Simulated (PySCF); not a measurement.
Gas-phase reaction: 3 WOCl4 + 2 NO2 ⇌ 3 WO2Cl2 + 3 Cl2 + N2O

Method: PySCF energies (xtb for GFN2) plus ideal-gas RRHO corrections (1 bar). † marks an energy on the PBE0/def2-TZVP geometry and frequencies; other levels use their own. Open shells (unrestricted): NO2 (multiplicity 2); the rest are closed-shell singlets. GFN2 has no spin-polarisation term. B3LYP is the form with VWN-RPA correlation. W: scalar-relativistic def2 core potential, no spin-orbit coupling.

GFN2-xTB gives ΔH°(298 K) = 339 kJ.

What do PBE0/def2-QZVP†, B3LYP/def2-TZVP†, PBE/def2-TZVP† give?

PBE0/def2-QZVP†: -8 kJ; B3LYP/def2-TZVP†: -72 kJ; PBE/def2-TZVP†: 8 kJ. For scale, ΔH°(298 K) is 339 kJ at this level, -42 kJ at ωB97M-V/def2-TZVP†, and runs from -88 to 339 kJ over the 17 levels computed († marks an energy on the PBE0/def2-TZVP geometry).
